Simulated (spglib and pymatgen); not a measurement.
A powder of RbVBr$_{3}$ is hexagonal.

Simulated powder pattern, Cu Kα, λ = 1.54184 Å (kinematic, ideal powder, no thermal factors, no anomalous dispersion; the 18 strongest lines at most, above 1 %, up to 2θ = 90°):

| 2θ (°) | I/Imax (%) |
|---|---|
| 13.73 | 15 |
| 23.90 | 3.7 |
| 27.62 | 22 |
| 27.66 | 11 |
| 30.99 | 100 |
| 39.49 | 29 |
| 46.68 | 3.4 |
| 48.92 | 24 |
| 51.01 | 24 |
| 57.04 | 4.9 |
| 57.10 | 16 |
| 59.04 | 15 |
| 64.60 | 6.3 |
| 73.36 | 7.9 |
| 78.39 | 11 |
| 80.02 | 6.4 |
| 80.12 | 12 |
| 85.06 | 5.8 |

Q: What lattice and cell parameters give these lines?

A: Centring P, a = b = 7.4479 Å, c = 6.4584 Å, α = β = 90.00°, γ = 120.00°. Lines: 13.73° (1 0 -1 0), 23.90° (1 1 -2 0), 27.62° (0002), 27.66° (2 0 -2 0), 30.99° (2 0 -2 1), 39.49° (2 0 -2 2), 46.68° (2 1 -3 2), 48.92° (2 2 -4 0), 51.01° (2 0 -2 3), 57.04° (0004), 57.10° (2 2 -4 2), 59.04° (4 0 -4 1), 64.60° (4 0 -4 2), 73.36° (4 0 -4 3), 78.39° (2 2 -4 4), 80.02° (2 0 -2 5), 80.12° (4 2 -6 1), 85.06° (4 2 -6 2). The structure behind the pattern has space group P6₃/mmc (No. 194); the lines alone need not fix it.

The structure is the DFT-relaxed one (GGA, GGA+U or r2SCAN) of Materials Project entry mp-570099. Analysis: spglib and pymatgen, 0.01 Å.
